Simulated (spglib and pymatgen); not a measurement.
**Ca2Si in Pnma**

```cif
data_Ca8Si4
_chemical_formula_sum 'Ca8 Si4'
_space_group_name_H-M_alt 'Pnma'
_space_group_IT_number 62
_space_group_name_Hall '-P 2ac 2n'
_cell_length_a 7.60545
_cell_length_b 4.83215
_cell_length_c 9.02186
_cell_angle_alpha 90.000
_cell_angle_beta 90.000
_cell_angle_gamma 90.000
loop_
_atom_site_label
_atom_site_type_symbol
_atom_site_symmetry_multiplicity
_atom_site_Wyckoff_symbol
_atom_site_fract_x
_atom_site_fract_y
_atom_site_fract_z
_atom_site_occupancy
Ca1 Ca 4 c 0.15434 0.25000 0.57507 1
Ca2 Ca 4 c 0.01909 0.25000 0.17859 1
Si1 Si 4 c 0.24695 0.75000 0.39599 1
```

Task: Describe the stacking of atomic layers parallel to (001) and the surface mesh of an ideal cut.

Result: Surface mesh 4.832 Å × 7.605 Å, angle 90.0°, area 36.75 Å². The stacking repeats (up to a lateral shift) every 9.022 Å. Layers (atoms within 0.1 Å grouped), per mesh:

```tsv
layer	height (Å)	atoms	gap to next (Å)
1	0.00	Ca	0.26
2	0.26	Si	0.67
3	0.93	Ca	1.29
4	2.22	Ca	0.67
5	2.90	Si	0.26
6	3.16	Ca	1.35
7	4.51	Ca	0.26
8	4.77	Si	0.67
9	5.44	Ca	1.29
10	6.73	Ca	0.67
11	7.41	Si	0.26
12	7.67	Ca	1.35
```

Structure: Materials Project mp-2517, relaxed with DFT. Analysis: spglib and pymatgen, 0.01 Å.
